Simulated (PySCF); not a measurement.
Gas-phase reaction: HPO₃ + 2 N ⇌ HPO₂ + N₂O

Energies from PySCF (xtb for GFN2), thermal terms from the rigid-rotor harmonic-oscillator model, ideal gas at 1 bar. † marks an energy on the PBE0/def2-TZVP geometry and frequencies; other levels use their own. MP2 and CCSD(T) freeze the core. 6-31G* has spherical d functions here. Open shells (unrestricted): N (multiplicity 4); the rest are closed-shell singlets. GFN2 has no spin-polarisation term. B3LYP is the form with VWN-RPA correlation. HPO₃, HPO₂: computed as isolated molecules; such fragments, hydroxides, amides, oligomers or adducts are transient or little studied in the gas. MP2 isn't extrapolated to the basis-set limit. CCSD(T) isn't extrapolated to the basis-set limit.

| level | ΔH°(298 K), kJ |
|---|---|
| B3LYP/6-31G* | ___ |
| B3LYP/def2-TZVP† | -663 |
| CCSD(T)/def2-SVP† | -598 |
| GFN2-xTB | ___ |
| MP2/def2-SVP† | -646 |
| PBE/def2-SVP | -827 |
| PBE0/def2-QZVP† | ___ |
| r2SCAN/def2-TZVP† | ___ |
| LDA/def2-TZVP† | -875 |

**Question.** Complete the blanks.

**Answer.** 
- B3LYP/6-31G*, ΔH°(298 K), kJ: -684
- GFN2-xTB, ΔH°(298 K), kJ: -1458
- PBE0/def2-QZVP†, ΔH°(298 K), kJ: -648
- r2SCAN/def2-TZVP†, ΔH°(298 K), kJ: -625
